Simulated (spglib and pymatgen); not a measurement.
This cell was written in a non-standard basis with a shifted origin.

```xyz
36
Lattice="-5.6064 13.0793 18.0758 4.9910 3.7418 9.3964 10.3457 1.6516 -6.1529" Properties=species:S:1:pos:R:3 pbc="T T T"
Cs    11.6519     8.9466     6.7993
Cs     6.4791     8.1208     9.8758
I     -4.8382    13.2602    18.4107
I     -0.8500     4.8276     6.4716
I      8.9611     7.1943     3.9974
I     13.0941     4.5188     1.0278
I      5.3961    14.0194    19.4411
I     10.7373     3.5580    -2.1829
I     -1.3259    14.7775    20.3379
I      8.5535    14.1574    17.1770
I      7.5641     1.4005    -4.2925
I      7.0502     3.5539     4.6223
I      2.2877     5.8293     4.4061
I      3.8211    10.8310    12.1320
I     10.4840     9.5971    11.0080
I      7.6863     2.6080     0.6228
I      9.1370     5.4106     7.6195
I      0.1349    11.1910    14.2214
I      5.5355     7.1482     5.8353
I      7.4671    12.2269    10.4464
I      5.0368    12.5487    15.6475
I      2.4742     6.6444     8.7436
I      0.7351    11.8620    18.2059
I     -2.7702     8.9417    12.5380
Nb     7.8311    11.9074    15.4975
Nb     3.5502    15.3585    21.2218
Nb     9.0467    11.6320    12.8035
Nb    -2.0091    12.6583    18.4812
Nb     6.9632    14.4670    14.7253
Nb     8.2887     4.8389     2.3738
Nb     9.7543     4.5091     4.7495
Nb     9.8101    13.6329    14.6242
Nb    11.0955     5.7564     2.6754
Nb     6.1993    16.1578    21.2265
Nb    10.3321     3.7555     0.8548
Nb     6.3655    12.2371    13.1217
```

Problem. What is the symmetry of this crystal? Give space group, standard cell and sites.

Solution. Hexagonal, point group 622, Pearson symbol hP36; the primitive cell holds 36 atoms. Sites, in one of the equivalent choices of origin:

Space group P6₃22 (No. 182); a = 11.2785 Å, b = 11.2785 Å, c = 12.1499 Å, α = 90.00°, β = 90.00°, γ = 120.00°

```tsv
atom	site	symmetry	x	y	z
Cs	2b	3.2	0.0000	0.0000	0.2500
Nb	12i	1	0.3228	0.5178	0.1528
I	12i	1	0.0262	0.3772	0.1586
I	6g	.2.	0.2842	0.2842	0.0000
I	4f	3..	0.6667	0.3333	0.0421
```

Structure: Materials Project mp-570455, relaxed with DFT. By spglib and pymatgen, symprec 0.01 Å.
